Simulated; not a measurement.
# A series of runs on InCuS2 (I-42d, 8 atoms in the cell)

```
CELL_PARAMETERS angstrom
     -2.71990     2.71990     5.48186
      2.71990    -2.71990     5.48186
      2.71990     2.71990    -5.48186
ATOMIC_POSITIONS crystal
  In 0.50000 0.50000 0.00000
  In 0.25000 0.75000 0.50000
  Cu 0.75000 0.25000 0.50000
  Cu 0.00000 0.00000 0.00000
  S  0.87500 0.90380 0.52880
  S  0.09620 0.62500 0.97120
  S  0.37500 0.34620 0.47120
  S  0.65380 0.12500 0.02880
```

Base run A: PBEsol, PAW files made with PBE run with an electronic-structure code, self-consistent single point.

Its settings: kpoints.mp_grid.grid = 8 8 8; kpoints.mp_grid.shift = 0.5 0.5 0.5; hamiltonian.xc = pbesol; hamiltonian.pseudopotentials = {kind: paw} (an earlier, softer set of the program's PAW files); scf.occupations.method = methfessel_paxton; scf.occupations.width = 0.1 eV.

The starting cell comes from a database of computed structures (which also holds hypothetical and non-ambient phases and stackings), without a prior relaxation at this level. Its lattice was rescaled by a random factor within 2.5 % of one. The program's pressure includes its estimate of the finite-basis (Pulay) stress. The shifted mesh does not hold Γ, so a gap read on it misses any band edge there.

ΔF is the free energy per atom less that of run A. 

Run A gave: pressure (GPa) 2.11; largest force (eV/Å) 0.282; gap on the mesh (eV) 0.415; iterations 10.

Runs:
- B: scf.mixing.algorithm, scf.mixing.beta = broyden, 0.02
- C: scf.mixing.algorithm, scf.mixing.beta = broyden, 0.05
- D: scf.mixing.algorithm, scf.mixing.beta = broyden, 0.1
- E: scf.mixing.algorithm, scf.mixing.beta = broyden, 0.2
- F: scf.mixing.algorithm, scf.mixing.beta = broyden, 0.3
- G: scf.mixing.algorithm, scf.mixing.beta = broyden, 0.5
- H: scf.mixing.algorithm, scf.mixing.beta = broyden, 0.7
- I: scf.mixing.algorithm, scf.mixing.beta = broyden, 0.9
- J: scf.mixing.algorithm, scf.mixing.beta = broyden, 1

### Question
Which runs reach the base run's state, and which is quickest in iterations?

### Answer
Runs B, C, D, E, F, G, H, I, J ended on the same solution as A (within 1 meV/atom). The fewest iterations to that state were 10 (A); the most were 27.

```json
[
 {"run": "A", "ΔF (meV/atom)": "0.00", "pressure (GPa)": "2.11", "largest force (eV/Å)": "0.282", "gap on the mesh (eV)": "0.415", "iterations": "10"},
 {"run": "B", "ΔF (meV/atom)": "0.00", "pressure (GPa)": "2.11", "largest force (eV/Å)": "0.283", "gap on the mesh (eV)": "0.415", "iterations": "27"},
 {"run": "C", "ΔF (meV/atom)": "0.00", "pressure (GPa)": "2.11", "largest force (eV/Å)": "0.282", "gap on the mesh (eV)": "0.415", "iterations": "19"},
 {"run": "D", "ΔF (meV/atom)": "0.00", "pressure (GPa)": "2.11", "largest force (eV/Å)": "0.282", "gap on the mesh (eV)": "0.415", "iterations": "17"},
 {"run": "E", "ΔF (meV/atom)": "0.00", "pressure (GPa)": "2.11", "largest force (eV/Å)": "0.282", "gap on the mesh (eV)": "0.415", "iterations": "15"},
 {"run": "F", "ΔF (meV/atom)": "0.00", "pressure (GPa)": "2.11", "largest force (eV/Å)": "0.282", "gap on the mesh (eV)": "0.415", "iterations": "14"},
 {"run": "G", "ΔF (meV/atom)": "0.00", "pressure (GPa)": "2.11", "largest force (eV/Å)": "0.282", "gap on the mesh (eV)": "0.415", "iterations": "12"},
 {"run": "H", "ΔF (meV/atom)": "0.00", "pressure (GPa)": "2.11", "largest force (eV/Å)": "0.282", "gap on the mesh (eV)": "0.415", "iterations": "12"},
 {"run": "I", "ΔF (meV/atom)": "0.00", "pressure (GPa)": "2.11", "largest force (eV/Å)": "0.282", "gap on the mesh (eV)": "0.415", "iterations": "11"},
 {"run": "J", "ΔF (meV/atom)": "0.00", "pressure (GPa)": "2.11", "largest force (eV/Å)": "0.282", "gap on the mesh (eV)": "0.415", "iterations": "13"}
]
```

Keys are those of the program.
